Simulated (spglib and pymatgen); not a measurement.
## K3Na(SeO4)2 in C2/c

Space group C2/c (No. 15); a = 10.067 Å, b = 5.863 Å, c = 15.004 Å, α = γ = 90.00°, β = 90.47°

```
atom  site  symmetry       x       y       z
----  ----  --------  ------  ------  ------
K       4e         2  0.0000  0.0538  0.7500
K       8f         1  0.3272  0.0249  0.5888
Na      4a        -1  0.0000  0.0000  0.0000
Se      8f         1  0.1638  0.4822  0.1351
O       8f         1  0.3147  0.4597  0.0923
O       8f         1  0.0827  0.2404  0.1173
O       8f         1  0.0855  0.6898  0.0804
O       8f         1  0.3273  0.0499  0.2590
```

Decompose the zone-centre vibrations into irreducible representations and say which are IR or Raman active.

Point group 2/m, 28 atoms in the primitive cell, 84 modes. Γ = 19Ag + 20Bg + 22Au + 23Bu. Acoustic: Au + 2Bu. IR active: 21Au + 21Bu. Raman active: 19Ag + 20Bg. Silent: none. (Labels as in phonopy's character tables, standard setting.)

State what symmetry allows for the dielectric, piezoelectric and elastic tensors.


- Point group = 2/m
- Centre of inversion = yes
- Chiral (Sohncke) group = no
- Spontaneous polarisation = forbidden
- Dielectric tensor = 4 independent; non-zero ε11, ε22, ε33, ε13
- Piezoelectric tensor = all zero
- Elastic tensor = 13 independent; non-zero C11, C12, C13, C15, C22, C23, C25, C33, C35, C44, C46, C55, C66

(Cartesian frame: b along y, a along x; Voigt indices.)

Coordinates from mp-17839 of the Materials Project (computed, not measured). By spglib and pymatgen, symprec 0.01 Å.
